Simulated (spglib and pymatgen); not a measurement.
Space group P-62m (No. 189); a = b = 7.093 Å, c = 4.071 Å, α = β = 90.00°, γ = 120.00°

```
atom  site  symmetry       x       y       z
----  ----  --------  ------  ------  ------
Lu      3g       m2m  0.4146  0.4146  0.5000
Al      3f       m2m  0.0000  0.2412  0.0000
Au      2c      -6..  0.3333  0.6667  0.0000
Au      1b      -62m  0.0000  0.0000  0.5000
```

Question: What layers does a cut along (001) meet, and what is the surface unit cell?

Answer: Surface mesh 7.093 Å × 7.093 Å, angle 120.0°, area 43.57 Å². The stacking repeats (up to a lateral shift) every 4.071 Å. Layers (atoms within 0.1 Å grouped), per mesh:

```tsv
layer	height (Å)	atoms	gap to next (Å)
1	0.00	Al3 Au2	2.04
2	2.04	Au Lu3	2.04
```

The structure is the DFT-relaxed one (GGA, GGA+U or r2SCAN) of Materials Project entry mp-1087480. (spglib and pymatgen; tolerance 0.01 Å.)
